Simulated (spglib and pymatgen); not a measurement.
```
Hf(VH2)2
1.0
   -2.69428     2.69428     3.90150
    2.69428    -2.69428     3.90150
    2.69428     2.69428    -3.90150
Hf V H
2 4 8
Direct
  0.25000   0.75000   0.50000
  0.50000   0.50000   0.00000
  0.37500   0.12500   0.25000
  0.87500   0.12500   0.25000
  0.87500   0.12500   0.75000
  0.87500   0.62500   0.75000
  0.25666   0.75735   0.13695
  0.50735   0.87040   0.00069
  0.62040   0.11971   0.86305
  0.86971   0.50666   0.99931
  0.49334   0.49265   0.36305
  0.24265   0.37960   0.49931
  0.12960   0.13029   0.63695
  0.88029   0.74334   0.50069
```

Question: Give the reciprocal lattice vectors (with 2π) and the volume of the Brillouin zone.

Answer: rows in 1/Å:
```
0.0000  1.1660  0.8052
1.1660  0.0000  0.8052
1.1660  1.1660  0.0000
```

Zone volume 2.190 Å⁻³.

Question: Reduce the Γ-centred 9×9×9 Monkhorst–Pack mesh by symmetry and time reversal: how many points are left?

Answer: 105 of 729.

Structure: Materials Project mp-976724, relaxed with DFT. (spglib and pymatgen; tolerance 0.01 Å.)
